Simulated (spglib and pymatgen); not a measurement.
# Dy3Ni13B2 in P6/mmm

Space group P6/mmm (No. 191); a = 4.928 Å, b = 4.928 Å, c = 10.906 Å, α = 90.00°, β = 90.00°, γ = 120.00°

```tsv
atom	site	symmetry	x	y	z
Dy	1a	6/mmm	0.0000	0.0000	0.0000
Dy	2e	6mm	0.0000	0.0000	0.3277
Ni	3g	mmm	0.5000	0.5000	0.5000
Ni	4h	3m.	0.3333	0.6667	0.3189
Ni	6i	2mm	0.5000	0.5000	0.1335
B	2c	-6m2	0.3333	0.6667	0.0000
```

Task: Generate every atomic position in the conventional cell.

Result: 18 atoms, in fractional coordinates:

| atom | x | y | z |
|---|---|---|---|
| Dy | 0.0000 | 0.0000 | 0.0000 |
| Dy | 0.0000 | 0.0000 | 0.3277 |
| Dy | 0.0000 | 0.0000 | 0.6723 |
| Ni | 0.0000 | 0.5000 | 0.5000 |
| Ni | 0.5000 | 0.0000 | 0.5000 |
| Ni | 0.5000 | 0.5000 | 0.5000 |
| Ni | 0.3333 | 0.6667 | 0.3189 |
| Ni | 0.3333 | 0.6667 | 0.6811 |
| Ni | 0.6667 | 0.3333 | 0.3189 |
| Ni | 0.6667 | 0.3333 | 0.6811 |
| Ni | 0.0000 | 0.5000 | 0.1335 |
| Ni | 0.0000 | 0.5000 | 0.8665 |
| Ni | 0.5000 | 0.0000 | 0.1335 |
| Ni | 0.5000 | 0.0000 | 0.8665 |
| Ni | 0.5000 | 0.5000 | 0.1335 |
| Ni | 0.5000 | 0.5000 | 0.8665 |
| B | 0.3333 | 0.6667 | 0.0000 |
| B | 0.6667 | 0.3333 | 0.0000 |

Structure: Materials Project mp-542729, relaxed with DFT. By spglib and pymatgen, symprec 0.01 Å.
